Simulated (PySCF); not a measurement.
From computed data to an observable: dipole moment from atomic charges

Mg(Br)(SH) (BrHMgS), SMILES [Br][Mg][SH]. Atoms are numbered in the order given.

```xyz
4

Mg     0.0154     0.6689     0.0000
Br    -0.0034    -1.6663     0.0000
S      0.0751     2.9527     0.0000
H     -1.2676     3.0524     0.0000
```
Charge 0, spin multiplicity 1.

Geometry: B3LYP-D3(BJ)/def2-TZVP. The values are those of a single conformer.

Charges (e) from CAM-B3LYP/def2-TZVPD in PySCF:

```json
[
 {"atom": "Mg1", "IAO": "1.498", "ESP fit": "0.743"},
 {"atom": "Br2", "IAO": "-0.777", "ESP fit": "-0.397"},
 {"atom": "S3", "IAO": "-0.807", "ESP fit": "-0.475"},
 {"atom": "H4", "IAO": "0.087", "ESP fit": "0.130"}
]
```

The dipole moment of the full density is 0.84 D.

Task: What dipole moment does each set of point charges give, and which comes closer to that of the density?

Result: 
μ = Σ q r, and 1 e Å = 4.8032 D.
IAO: Σ q r = (-0.145, 0.179, 0.000) e Å, |μ| = 1.11 D.
ESP fit: Σ q r = (-0.188, 0.153, 0.000) e Å, |μ| = 1.16 D.
IAO comes closer in size. Point charges leave out the atoms' own dipoles (lone pairs, polarised bonds); fits to the potential absorb them, partitions of the density don't.
